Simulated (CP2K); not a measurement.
# One base run on CdSe (P6_3mc, 4 atoms in the cell) and variants with one or two settings moved

```yaml
crystal:
  lattice:
    - [4.24657, 0.00000, 0.00000]
    - [-2.12328, 3.67763, 0.00000]
    - [0.00000, 0.00000, 6.92748]
  atoms:
    - { symbol: Cd, position: [0.66667, 0.33333, 0.49995] }
    - { symbol: Cd, position: [0.33333, 0.66667, 0.99995] }
    - { symbol: Se, position: [0.66667, 0.33333, 0.87591] }
    - { symbol: Se, position: [0.33333, 0.66667, 0.37591] }
```

Base run A: PBE, GPW, TZVP-MOLOPT-SR-GTH basis, GTH-PBE potentials (GTH_POTENTIALS) in CP2K, self-consistent single point.

Its settings: CUTOFF = 500 Ry; REL_CUTOFF = 60 Ry; SMEAR/METHOD = GAUSSIAN; SIGMA = 0.02 eV; KPOINTS/SCHEME = MONKHORST-PACK 7 7 4; GAMMA_CENTERED = T; XC_FUNCTIONAL = PBE; Cd/BASIS_SET = TZVP-MOLOPT-SR-GTH; Cd/POTENTIAL = GTH-PBE-q12; Se/BASIS_SET = TZVP-MOLOPT-SR-GTH; Se/POTENTIAL = GTH-PBE-q6; METHOD = GPW; EPS_DEFAULT = 1e-10; NGRIDS = 5; SCF_GUESS = ATOMIC; EPS_SCF = 1e-07; MAX_SCF = 100; ADDED_MOS = 7; MIXING/METHOD = BROYDEN_MIXING; MIXING/ALPHA = 0.2.

The starting cell comes from a database of computed structures (which also holds hypothetical and non-ambient phases and stackings), without a prior relaxation at this level. Its lattice was rescaled by a random factor within 2.5 % of one. Values carry the incompleteness of an atom-centred basis. In the base run, with a pressure of about 6 GPa the cell is away from its equilibrium volume at this level.

ΔF is the free energy per atom less that of run A. A dash stands where there is no value to compare (another energy zero or no entropy term, no result, no spin, no clean gap, or a mesh too coarse for one). Total energies depend on the potentials, the functional and any Hubbard or dispersion term, so they are compared only between runs that share all of them.

```tsv
run	change	ΔF (meV/atom)	pressure (GPa)	largest force (eV/Å)	gap on the mesh (eV)	k-points
A	base	0.00	6.01	0.015	0.738	99
B	KPOINTS/SCHEME: MONKHORST-PACK 7 7 4 → MONKHORST-PACK 9 9 5; GAMMA_CENTERED: T → default	-0.43	6.01	0.015	0.738	203
C	XC_FUNCTIONAL: PBE → PBE:REVPBE [revPBE]	–	7.16	0.015	0.850	99
D	XC_FUNCTIONAL: PBE → GGA_X_B86_R + PW92; NON_LOCAL/TYPE: default → LMKLL; NON_LOCAL/CUTOFF: default → 100 Ry [rev-vdW-DF2]	–	5.28	0.018	0.613	99
E	XC_FUNCTIONAL: PBE → PBE:REVPBE; PAIR_POTENTIAL/TYPE: default → DFTD3(BJ); REFERENCE_FUNCTIONAL: default → revPBE; R_CUTOFF: default → 15 angstrom; CALCULATE_C9_TERM: default → T [revPBE-D3(BJ)+ATM]	–	2.92	0.020	0.850	99
F	KPOINTS/SCHEME: MONKHORST-PACK 7 7 4 → MONKHORST-PACK 6 6 4	0.74	6.02	0.016	0.737	76
G	ADDED_MOS: 7 → 32	0.00	6.01	0.015	0.738	99
H	EPS_SCF: 1e-07 → 1e-10	0.00	6.01	0.015	0.738	99
I	EPS_DEFAULT: 1e-10 → 1e-07	-0.04	6.01	0.015	0.738	99
J	MIXING/NBUFFER: 12 → 20	0.00	6.01	0.015	0.738	99
K	KPOINTS/SYMMETRY: default → T; SYMMETRY_BACKEND: default → SPGLIB	0.00	6.01	0.015	0.738	75
```

Run C against A: The pressure goes from 6.01 to 7.16 GPa, the largest force stays at 0.015 eV/Å and the gap on the mesh goes from 0.738 to 0.850 eV.

Run D against A: The pressure goes from 6.01 to 5.28 GPa, the largest force hardly changes (0.015 to 0.018 eV/Å) and the gap on the mesh goes from 0.738 to 0.613 eV.
